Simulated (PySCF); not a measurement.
Gas-phase reaction: C3H8 + 3 SiH2Br2 → (CH3)3Si + 2 SiHBr3 + 3 H

Energies from PySCF, thermal terms from the rigid-rotor harmonic-oscillator model, ideal gas at 1 bar. † marks an energy on the PBE0/def2-TZVP geometry and frequencies; other levels use their own. MP2 freezes the core. 6-31G* has spherical d functions here. Open shells (unrestricted): (CH3)3Si (multiplicity 2), H (multiplicity 2); the rest are closed-shell singlets. Br: all electrons, no relativistic terms. (CH3)3Si: computed as isolated molecules; such fragments, hydroxides, amides, oligomers or adducts are transient or little studied in the gas. MP2 isn't extrapolated to the basis-set limit; its ΔH°(298 K) is 706.5 kJ in def2-SVP and 706.6 kJ in def2-TZVPP. The harmonic model lacks anharmonicity and excited electronic states, which grow with temperature; levels with a mode under 35 cm⁻¹ are left out. Internal rotation in C3H8, (CH3)3Si is treated as a harmonic vibration of one conformer, which makes the entropy rough. Soft modes under 120 cm⁻¹ make the harmonic entropy rough for SiH2Br2, SiHBr3.

```csv
level,"ΔE electronic, kJ","ΔH°(298 K), kJ","ΔS°(298 K), J/K","ΔG°(1400 K), kJ"
HF/6-31G*,684,625,179,319
MP2/def2-TZVPP†,759,707,182,399
PBE/def2-TZVP†,764,712,182,404
PBE0/def2-SVP†,780,728,182,420
PBE0/def2-TZVP,774,722,182,414
r2SCAN/def2-TZVP†,773,721,182,413
LDA/def2-TZVP†,830,777,182,470
ωB97X-V/def2-TZVP†,809,756,182,449
```
ΔH° is lowest at HF/6-31G* and highest at LDA/def2-TZVP†. No reference value is set beside these.
